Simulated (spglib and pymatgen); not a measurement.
A powder of Mg$_{6}$VH$_{16}$ is cubic.

Simulated powder pattern, Cu Kα, λ = 1.54184 Å (kinematic, ideal powder, no thermal factors, no anomalous dispersion; the 18 strongest lines at most, above 1 %, up to 2θ = 90°):

```tsv
2θ (°)	I/Imax (%)
16.34	43
31.59	21
33.03	100
38.33	39
41.92	7.6
50.48	6.1
55.32	37
58.09	6.8
65.12	2.1
65.97	36
69.30	9.2
71.76	3.2
78.16	3.7
82.07	4.8
```

Task: Index the lines and give the lattice centring and cell parameters.

Result: With 1/d² = (h² + k² + l²)/a², the values of sin²θ stand in the ratios 3 : 11 : 12 : 16 : 19 : 27 : 32 : 35 : 43 : 44 : 48 : 51 : 59 : 64. Centring F, a = b = c = 9.394 Å, α = β = γ = 90.00°. Lines: 16.34° (111), 31.59° (311), 33.03° (222), 38.33° (400), 41.92° (331), 50.48° (511)+(333), 55.32° (440), 58.09° (531), 65.12° (533), 65.97° (622), 69.30° (444), 71.76° (551)+(711), 78.16° (731)+(553), 82.07° (800). The structure behind the pattern has space group Fm-3m (No. 225); the lines alone need not fix it.

Structure: Materials Project mp-1191096, relaxed with DFT. Analysis: spglib and pymatgen, 0.01 Å.
